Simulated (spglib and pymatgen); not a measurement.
## NdN: one structure

This cell was written in a non-standard basis with a shifted origin.

```
NdN
1.0
    2.57838     0.00000    -2.57838
    2.57838     2.57838     0.00000
    5.15675     5.15675     5.15675
N Nd
1 1
Cartesian
  3.01642   2.17491   0.56015
  5.59479   4.75329   3.13853
```

### Question
Determine the space group and list the independent atoms.

### Answer
Cubic, point group m-3m, Pearson symbol cF8, rock salt structure; the primitive cell holds 2 atoms. Sites, in one of the equivalent choices of origin:

Space group Fm-3m (No. 225); a = b = c = 5.157 Å, α = β = γ = 90.00°

```csv
atom,site,symmetry,x,y,z
Nd,4b,m-3m,0.5000,0.5000,0.5000
N,4a,m-3m,0.0000,0.0000,0.0000
```

Structure: Materials Project mp-2599, relaxed with DFT. Worked out with spglib and pymatgen to 0.01 Å.
